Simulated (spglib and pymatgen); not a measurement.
Input:

```
CELL_PARAMETERS angstrom
      0.00000     3.45851     3.45851
      3.45851     0.00000     3.45851
      3.45851     3.45851     0.00000
ATOMIC_POSITIONS crystal
  Lu 0.50000 0.50000 0.50000
  In 0.25000 0.25000 0.25000
  Ni 0.87576 0.87576 0.37272
  Ni 0.87576 0.87576 0.87576
  Ni 0.37272 0.87576 0.87576
  Ni 0.87576 0.37272 0.87576
```

Determine the space group and list the independent atoms.

Cubic, point group -43m, Pearson symbol cF24; the primitive cell holds 6 atoms. Sites, in one of the equivalent choices of origin:

Space group F-43m (No. 216); a = 6.9170 Å, b = 6.9170 Å, c = 6.9170 Å, α = 90.00°, β = 90.00°, γ = 90.00°

```
atom  site  symmetry       x       y       z
----  ----  --------  ------  ------  ------
Lu      4b      -43m  0.5000  0.5000  0.5000
In      4d      -43m  0.7500  0.7500  0.7500
Ni     16e       .3m  0.1242  0.1242  0.1242
```

Structure: Materials Project mp-1206270, relaxed with DFT. (spglib and pymatgen; tolerance 0.01 Å.)
